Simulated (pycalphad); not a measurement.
Mg-Al-Cu at 700 K

All values are pycalphad results on the COST 507 light-alloy database (1999) (1 atm), not direct measurements. These are 1990s assessments: newer ones move some temperatures and phases. Phase fractions are per mole of atoms.

Which three-phase equilibria does the isothermal section hold for x(Al) up to 0.12 and x(Cu) up to 0.12?


| three-phase field | corner 1 (Al, Cu in at.%) | corner 2 (Al, Cu in at.%) | corner 3 (Al, Cu in at.%) |
|---|---|---|---|
| HCP_A3 + LIQUID + QPHASE | 10.9, <0.01 | 30.8, 1.8 | 43.8, 18.8 |
| CUMG2 + HCP_A3 + LAVES_C15 | none, 33.3 | 0.05, 0.02 | 19.6, 46.8 |
| HCP_A3 + LAVES_C36 + QPHASE | 5.7, <0.01 | 36.9, 29.7 | 43.8, 18.8 |
| HCP_A3 + LAVES_C15 + LAVES_C36 | 1.6, <0.01 | 29.4, 37.1 | 33.3, 33.4 |
Found on a grid of 20 by 20 compositions; narrower fields can be missed.

Database names, with the compositions (at.%) that they take in these runs: QPHASE: Al 44 Mg 37 Cu 19; LAVES_C36: Al 33-37 Mg 33 Cu 30-33; LAVES_C15: Cu 37-47 Mg 33 Al 20-29; CUMG2: Mg 67 Cu 33. HCP_A3 is hcp. An entry "none" or "no" means that the model of the phase leaves that element out.
